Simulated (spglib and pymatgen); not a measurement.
## Ti₃FeS₆ in R-3

Space group R-3, hexagonal axes (No. 148); a = 5.967 Å, b = 5.967 Å, c = 17.128 Å, α = 90.00°, β = 90.00°, γ = 120.00°

| atom | site | symmetry | x | y | z |
|---|---|---|---|---|---|
| Ti | 3a | -3. | 0.0000 | 0.0000 | 0.0000 |
| Ti | 6c | 3. | 0.0000 | 0.0000 | 0.3326 |
| Fe | 3b | -3. | 0.0000 | 0.0000 | 0.5000 |
| S | 18f | 1 | 0.3353 | 0.0008 | 0.2500 |

Problem. Describe the stacking of atomic layers parallel to (110) and the surface mesh of an ideal cut.

Solution. Surface mesh 6.668 Å × 8.948 Å, angle 98.5°, area 59.00 Å². The stacking repeats (up to a lateral shift) every 2.983 Å. Layers (atoms within 0.1 Å grouped), per mesh:

| layer | height (Å) | atoms | gap to next (Å) |
|---|---|---|---|
| 1 | 0.01 | S3 | 0.99 |
| 2 | 1.00 | S3 | 0.99 |
| 3 | 2.00 | Fe Ti3 | 0.99 |

The structure is the DFT-relaxed one (GGA, GGA+U or r2SCAN) of Materials Project entry mp-1217178. (spglib and pymatgen; tolerance 0.01 Å.)
